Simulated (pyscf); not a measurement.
PySCF, gas phase, ωB97X-D3(BJ)/def2-SVP geometries.

Task: Estimate the classical barrier height and the reaction energy of •H₂Ge–GeH₃ + hydrogen (H₂) -> germylene (GeH₂) [singlet] + H atom (H•) + germane (GeH₄) at ωB97M-D3(BJ)/def2-TZVP. The step runs on the doublet surface, breaks Ge–Ge, H–H and forms Ge–H; take the separated reactants as zero.

Result: ΔE‡ = 2.70 eV, ΔE = +2.86 eV. Zero-point energy shifts the barrier by -0.05 eV. It is a concerted fragmentation, with an imaginary mode of 830i cm⁻¹. On the product side the descent ends in an adduct with a Ge–Ge contact, 0.48 eV under the separated species and 0.10 eV under the saddle at ωB97X-D3(BJ)/def2-TZVP. At ωB97M-D3(BJ) the saddle lies under the separated products, which points to a path from their complex (located at ωB97X-D3(BJ) alone), and parting the products costs more than the saddle. What is counted as broken (Ge–Ge) persists as a longer contact in the product adduct; parting that adduct is a step of its own. One saddle was located; it need not be the lowest between these sides. Elements up to Kr have no core potential and no relativistic terms here.
